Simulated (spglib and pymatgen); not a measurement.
Space group Pnma (No. 62); a = 5.049 Å, b = 8.984 Å, c = 13.041 Å, α = 90.00°, β = 90.00°, γ = 90.00°

```tsv
atom	site	symmetry	x	y	z
Cs	4c	.m.	0.4329	0.2500	0.4418
Si	8d	1	0.0302	0.0712	0.6835
H	4b	-1	0.0000	0.0000	0.5000
O	8d	1	0.3965	0.0252	0.0836
O	8d	1	0.2262	0.0333	0.7779
O	4c	.m.	0.0469	0.2500	0.6541
```

**Question.** Which reflections appear in the electron diffraction pattern down [001]?

**Answer.** one of each Friedel pair, out to 0.68 1/Å (kinematic intensities, thin crystal, no double diffraction; above 0.5 % of the strongest):

```csv
hkl,g (1/Å),d (Å),I (%)
200,0.396,2.525,69
210,0.411,2.430,11
2 -1 0,0.411,2.430,11
040,0.445,2.246,100
220,0.454,2.201,13
2 -2 0,0.454,2.201,13
230,0.518,1.930,14
2 -3 0,0.518,1.930,14
240,0.596,1.678,5.9
2 -4 0,0.596,1.678,5.9
060,0.668,1.497,26
250,0.683,1.464,5.3
2 -5 0,0.683,1.464,5.3
```

Structure: Materials Project mp-557780, relaxed with DFT. Worked out with spglib and pymatgen to 0.01 Å.
